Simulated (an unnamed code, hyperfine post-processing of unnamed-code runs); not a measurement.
# From spin density to shift: 23Na in Na2LiMnPCO7

A spin-polarised calculation (DFT, PBEsol+U, plane-wave PAW, default files (PAW set soft_2), collinear spin, scalar-relativistic; the unnamed code) with all Mn moments parallel (S = 2.5 each) puts a spin density ρ↑ − ρ↓ of 0.02221 e/Å³, counted along the moments, at one Na nucleus (4 Mn through links of 118° (1), 135° (1), 164° (1) and 177° (1)). Take g = 2, spin-only moments and Θ = 0 K (a pure Curie law); γ/2π of 23Na is 11.2688 MHz/T.

**Task.** Find the contact field, the hyperfine constant and the contact shift at 340 K and 270 K, supposing that the crystal is a paramagnet with these local moments at both.

1. A spin density ρ_s carries a moment density μB ρ_s, and the contact field is B_c = (2μ₀/3) μB ρ_s. For 1 e/Å³ that is 7.769 T, so B_c = 0.1725 T.

2. With H = A S·I summed over the ions, A = γB_c/(2πS) = 11.2688 × 0.1725 / 2.5 = 0.778 MHz.

3. In a field B0 the paramagnet reaches only a fraction of saturation, M/M_sat = g μB (S + 1) B0 / [3 k_B (T − Θ)]. At 340 K this is 4.6098e-03 per tesla, or 1.08 % at 2.35 T.

4. The shift is that fraction of B_c over B0, so B0 drops out: δ = 0.1725 × 4.6098e-03 × 10⁶ = 795 ppm at 340 K.

5. At 270 K it scales by (340 − Θ)/(270 − Θ) = 1.259, to 1000 ppm.

6. The sign says that the spin at the nucleus is parallel to the Mn moments, as where half-filled orbitals delocalise onto the site. Over this level and the 2 others of the session's ladder with the same moment and an open gap (any hybrids aside), the field runs from 0.158 to 0.191 T. Orbital and pseudocontact parts are not included.

Measured cost of this study's runs, whether or not they are used above (unnamed code, Na2LiMnPCO7, 26 atoms), all on 4 threads of Arm Neoverse V2, shared host:

| run | level | k-mesh | cutoff | runs | wall time |
| --- | --- | --- | --- | --- | --- |
| relaxation of atoms and fields at the nuclei | PBEsol+U, spin-polarised | 4×3×2 | 420 eV | 1 | 3.4 min |
| SCF and fields at the nuclei | PBEsol+U, spin-polarised | 4×3×3 | 420 eV | 4 | 54 to 70 s each |
| SCF and fields at the nuclei | r2SCAN, spin-polarised | 4×3×3 | 500 eV | 1 | 2 min |

[Hosts, paths, dates, database ids (printed as entryN), source tags and the programs' standing remarks are cut or masked in the printed files.]
